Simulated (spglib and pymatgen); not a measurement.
Simulated powder pattern, Cu Kα, λ = 1.54184 Å (kinematic, ideal powder, no thermal factors, no anomalous dispersion; the 14 strongest lines at most, above 1 %, up to 2θ = 90°):

```json
[
 {"2θ (°)": "14.13", "I/Imax (%)": "60"},
 {"2θ (°)": "28.48", "I/Imax (%)": "23"},
 {"2θ (°)": "28.51", "I/Imax (%)": "30"},
 {"2θ (°)": "31.96", "I/Imax (%)": "100"},
 {"2θ (°)": "35.84", "I/Imax (%)": "12"},
 {"2θ (°)": "40.74", "I/Imax (%)": "38"},
 {"2θ (°)": "50.50", "I/Imax (%)": "24"},
 {"2θ (°)": "52.67", "I/Imax (%)": "30"},
 {"2θ (°)": "52.71", "I/Imax (%)": "13"},
 {"2θ (°)": "58.99", "I/Imax (%)": "18"},
 {"2θ (°)": "61.01", "I/Imax (%)": "15"},
 {"2θ (°)": "75.96", "I/Imax (%)": "9.6"},
 {"2θ (°)": "81.25", "I/Imax (%)": "9.1"},
 {"2θ (°)": "83.06", "I/Imax (%)": "13"}
]
```

Question: To which candidate does the pattern belong?
A. K3ClO, Pm (No. 6), a = 5.1439 Å, b = 5.1368 Å, c = 5.1467 Å, α = γ = 90.00°, β = 90.46°
B. Nd2CuO4, C2/m (No. 12), a = 5.6355 Å, b = 5.6435 Å, c = 6.5237 Å, α = γ = 90.00°, β = 113.06°
C. K3ClO, Amm2 (No. 38), a = 5.2430 Å, b = 10.1077 Å, c = 10.0819 Å, α = β = γ = 90.00°
D. KNdO2, P6₃/mmc (No. 194), a = b = 3.6148 Å, c = 12.5369 Å, α = β = 90.00°, γ = 120.00°

Answer: D, KNdO2, P6₃/mmc (No. 194), a = b = 3.6148 Å, c = 12.5369 Å, α = β = 90.00°, γ = 120.00°

Other candidates: Nd2CuO4, DFT-relaxed, Materials Project mp-33916; K3ClO, DFT-relaxed, Materials Project mp-673798; K3ClO, DFT-relaxed, Materials Project mp-1223812.

The structure is the DFT-relaxed one (GGA, GGA+U or r2SCAN) of Materials Project entry mp-768864. (spglib and pymatgen; tolerance 0.01 Å.)
